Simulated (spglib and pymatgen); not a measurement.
RbCu4S3 structure problem

Space group P4/mmm (No. 123); a = b = 3.8751 Å, c = 9.4968 Å, α = β = γ = 90.00°

| atom | site | symmetry | x | y | z |
|---|---|---|---|---|---|
| Rb | 1b | 4/mmm | 0.0000 | 0.0000 | 0.5000 |
| Cu | 4i | 2mm. | 0.0000 | 0.5000 | 0.1574 |
| S | 2h | 4mm | 0.5000 | 0.5000 | 0.2857 |
| S | 1a | 4/mmm | 0.0000 | 0.0000 | 0.0000 |

**Question.** Compute the powder pattern for Cu Kα1 radiation (λ = 1.54056 Å).

**Answer.** Simulated powder pattern, Cu Kα1, λ = 1.54056 Å (kinematic, ideal powder, no thermal factors, no anomalous dispersion; the 30 strongest lines at most, above 1 %, up to 2θ = 90°):

```json
[
 {"2θ (°)": "9.30", "d (Å)": "9.497", "I/Imax (%)": "78", "hkl": "(001)"},
 {"2θ (°)": "18.67", "d (Å)": "4.748", "I/Imax (%)": "6.3", "hkl": "(002)"},
 {"2θ (°)": "22.93", "d (Å)": "3.875", "I/Imax (%)": "7.5", "hkl": "(100)"},
 {"2θ (°)": "24.79", "d (Å)": "3.588", "I/Imax (%)": "6.2", "hkl": "(101)"},
 {"2θ (°)": "28.17", "d (Å)": "3.166", "I/Imax (%)": "68", "hkl": "(003)"},
 {"2θ (°)": "29.73", "d (Å)": "3.002", "I/Imax (%)": "97", "hkl": "(102)"},
 {"2θ (°)": "32.65", "d (Å)": "2.740", "I/Imax (%)": "9.5", "hkl": "(110)"},
 {"2θ (°)": "34.03", "d (Å)": "2.633", "I/Imax (%)": "100", "hkl": "(111)"},
 {"2θ (°)": "36.63", "d (Å)": "2.452", "I/Imax (%)": "15", "hkl": "(103)"},
 {"2θ (°)": "37.88", "d (Å)": "2.373", "I/Imax (%)": "44", "hkl": "(112)"},
 {"2θ (°)": "43.65", "d (Å)": "2.072", "I/Imax (%)": "67", "hkl": "(113)"},
 {"2θ (°)": "44.73", "d (Å)": "2.024", "I/Imax (%)": "5.8", "hkl": "(104)"},
 {"2θ (°)": "46.85", "d (Å)": "1.938", "I/Imax (%)": "85", "hkl": "(200)"},
 {"2θ (°)": "50.84", "d (Å)": "1.794", "I/Imax (%)": "76", "hkl": "(114)"},
 {"2θ (°)": "55.56", "d (Å)": "1.653", "I/Imax (%)": "39", "hkl": "(203)"},
 {"2θ (°)": "56.48", "d (Å)": "1.628", "I/Imax (%)": "28", "hkl": "(212)"},
 {"2θ (°)": "58.24", "d (Å)": "1.583", "I/Imax (%)": "13", "hkl": "(006)"},
 {"2θ (°)": "59.14", "d (Å)": "1.561", "I/Imax (%)": "12", "hkl": "(115)"},
 {"2θ (°)": "60.89", "d (Å)": "1.520", "I/Imax (%)": "6.5", "hkl": "(213)"},
 {"2θ (°)": "63.43", "d (Å)": "1.465", "I/Imax (%)": "5.5", "hkl": "(106)"},
 {"2θ (°)": "68.39", "d (Å)": "1.371", "I/Imax (%)": "5.5", "hkl": "(116)"},
 {"2θ (°)": "68.42", "d (Å)": "1.370", "I/Imax (%)": "25", "hkl": "(220)"},
 {"2θ (°)": "75.56", "d (Å)": "1.257", "I/Imax (%)": "15", "hkl": "(223)"},
 {"2θ (°)": "76.34", "d (Å)": "1.246", "I/Imax (%)": "5.7", "hkl": "(302)"},
 {"2θ (°)": "77.86", "d (Å)": "1.226", "I/Imax (%)": "22", "hkl": "(206)"},
 {"2θ (°)": "78.63", "d (Å)": "1.216", "I/Imax (%)": "7.1", "hkl": "(117)"},
 {"2θ (°)": "78.66", "d (Å)": "1.215", "I/Imax (%)": "16", "hkl": "(311)"},
 {"2θ (°)": "80.96", "d (Å)": "1.187", "I/Imax (%)": "8.7", "hkl": "(312)"},
 {"2θ (°)": "84.76", "d (Å)": "1.143", "I/Imax (%)": "16", "hkl": "(313)"},
 {"2θ (°)": "87.75", "d (Å)": "1.111", "I/Imax (%)": "6.0", "hkl": "(207)"}
]
```

Structure: Materials Project mp-1025519, relaxed with DFT. Analysis: spglib and pymatgen, 0.01 Å.
